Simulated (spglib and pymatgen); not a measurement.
Space group Pm-3m (No. 221); a = b = c = 4.860 Å, α = β = γ = 90.00°

```csv
atom,site,symmetry,x,y,z
Ca,3c,4/mm.m,0.0000,0.5000,0.5000
Sb,1a,m-3m,0.0000,0.0000,0.0000
N,1b,m-3m,0.5000,0.5000,0.5000
```

Problem. Compute the powder pattern for Cu Kα radiation (λ = 1.54184 Å).

Solution. Simulated powder pattern, Cu Kα, λ = 1.54184 Å (kinematic, ideal powder, no thermal factors, no anomalous dispersion; the 30 strongest lines at most, above 1 %, up to 2θ = 90°):

```csv
2θ (°),I/Imax (%),hkl
18.25,20,(100)
25.93,40,(110)
31.89,100,(111)
36.99,62,(200)
41.55,12,(210)
45.73,17,(211)
53.31,40,(220)
56.83,6.4,(221)+(300)
60.21,7.3,(310)
63.48,38,(311)
66.66,13,(222)
69.77,2.9,(320)
72.81,8.3,(321)
78.76,5.8,(400)
81.69,3.9,(410)+(322)
84.59,4.2,(411)+(330)
87.48,15,(331)
```

Coordinates from mp-1013548 of the Materials Project (computed, not measured). Worked out with spglib and pymatgen to 0.01 Å.
